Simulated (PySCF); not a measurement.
Gas-phase reaction: SnHF₃ + 2 SnH₂ + 4 H ⇌ 3 SnH₃F

Energies from PySCF, thermal terms from the rigid-rotor harmonic-oscillator model, ideal gas at 1 bar. † marks an energy on the PBE0/def2-TZVP geometry and frequencies. Open shells (unrestricted): H (multiplicity 2); the rest are closed-shell singlets. Sn: scalar-relativistic def2 core potential, no spin-orbit coupling. SnHF₃, SnH₂, SnH₃F: computed as isolated molecules; such fragments, hydroxides, amides, oligomers or adducts are transient or little studied in the gas.

PBE0/def2-SVP† gives ΔH°(298 K) = -999 kJ.

**Question.** What do HF/def2-TZVP†, ωB97X-V/def2-TZVP†, LDA/def2-TZVP† give?

**Answer.** HF/def2-TZVP†: -826 kJ; ωB97X-V/def2-TZVP†: -1050 kJ; LDA/def2-TZVP†: -1130 kJ. For scale, ΔH°(298 K) is -999 kJ at this level, -1036 kJ at ωB97M-V/def2-TZVP†, and runs from -1130 to -826 kJ over the 18 levels computed.
